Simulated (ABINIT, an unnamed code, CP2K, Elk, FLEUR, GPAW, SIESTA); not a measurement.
# CuCl (F-43m, 2 atoms in the cell) computed with different codes at matched settings

Self-consistent single point.

```
CELL_PARAMETERS angstrom
      0.00000     2.70500     2.70500
      2.70500     0.00000     2.70500
      2.70500     2.70500     0.00000
ATOMIC_POSITIONS crystal
  Cu 0.00000 0.00000 0.00000
  Cl 0.25000 0.25000 0.25000
```

Shared settings, as the unnamed code writes them: kpoints.mp_grid.grid = 9 9 9; scf.occupations.method = fermi_dirac; scf.occupations.width = 0.05 eV. Potentials and cutoffs stand in the table.

```json
[
 {"code": "SIESTA", "model": "GGA PBEsol, numerical atomic orbitals DZP, PseudoDojo PBEsol standard norm-conserving potentials (rewritten from UPF to PSML)", "pressure (GPa)": "-2.76", "gap on the mesh (eV)": "1.044", "cutoff": "grid 400 Ry"},
 {"code": "CP2K", "model": "PBEsol, GPW, DZVP-MOLOPT-SR-GTH basis, GTH-PBE potentials (GTH_POTENTIALS)", "pressure (GPa)": "-2.47", "gap on the mesh (eV)": "–", "cutoff": "grid 600 Ry"},
 {"code": "FLEUR", "model": "PBEsol, all-electron FLAPW (FLEUR), scalar-relativistic valence", "pressure (GPa)": "–", "gap on the mesh (eV)": "0.427", "cutoff": "Kmax 4 1/bohr"},
 {"code": "GPAW", "model": "PBEsol, GPAW PAW datasets PBEsol (made by gpaw-setup)", "pressure (GPa)": "-2.98", "gap on the mesh (eV)": "0.433", "cutoff": "850 eV"},
 {"code": "ABINIT", "model": "PBEsol, PAW (JTH v2.0 PBE PAW, files made for PBE)", "pressure (GPa)": "-3.56", "gap on the mesh (eV)": "0.423", "cutoff": "30 Ha"},
 {"code": "unnamed code", "model": "PBEsol, default PAW files made with PBE", "pressure (GPa)": "-3.60", "gap on the mesh (eV)": "0.426", "cutoff": "default"},
 {"code": "Elk", "model": "PBEsol, all-electron FP-LAPW, Elk's shipped species files, default APW+lo basis", "pressure (GPa)": "–", "gap on the mesh (eV)": "0.421", "cutoff": "default"}
]
```

A dash marks a value that a program does not give, or that is left out as unsure.

No gap is tabulated for CP2K: it is not read from that output, or partly filled or unconverged empty levels leave it unsure.

Gaps are read on the mesh.

The spread over the programs that give each value: pressure within 1.13 GPa; gap on the mesh within 0.623 eV.

SIESTA and CP2K use small atom-centred bases, whose incompleteness enters pressures, forces and empty levels differently from a plane-wave cutoff. FLEUR and Elk treat all electrons, but the usual bases taken here (sphere radii, linearisation, local orbitals, empty states) were not tested for convergence, so the values are no reference for the others. The unnamed code's pressure is given at a fixed set of plane waves, as the other plane-wave codes print theirs; with its correction for the finite basis it is -3.55 GPa. In the pressure, CP2K (by 1.08) lies more than 1 GPa from the median of the plane-wave programs. In the gap, SIESTA (by 0.618) lies more than 0.12 eV from the median of the plane-wave programs.

The starting cell has typed, rounded lattice constants, without a prior relaxation at this level.

Keys are those of the unnamed code.
